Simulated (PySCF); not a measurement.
Gas-phase reaction: SiCl₃F + Cl = SiCl₄ + F

Energies from PySCF, thermal terms from the rigid-rotor harmonic-oscillator model, ideal gas at 1 bar. † marks an energy on the PBE0/def2-TZVP geometry and frequencies; other levels use their own. MP2 and CCSD(T) freeze the core. Open shells (unrestricted): Cl (multiplicity 2), F (multiplicity 2); the rest are closed-shell singlets. Spin-orbit splitting is ignored; it lowers the true energy and changes the entropy of Cl, F. MP2 isn't extrapolated to the basis-set limit. CCSD(T) isn't extrapolated to the basis-set limit.

CCSD(T)/def2-SVP† gives ΔH°(298 K) = 175 kJ.

Task: What do MP2/def2-SVP†, ωB97X-V/def2-TZVP†, PBE0/def2-TZVP give?

Result: MP2/def2-SVP†: 188 kJ; ωB97X-V/def2-TZVP†: 183 kJ; PBE0/def2-TZVP: 175 kJ. For scale, ΔH°(298 K) is 175 kJ at this level, 181 kJ at ωB97M-V/def2-TZVP†, and runs from 147 to 216 kJ over the 20 levels computed.
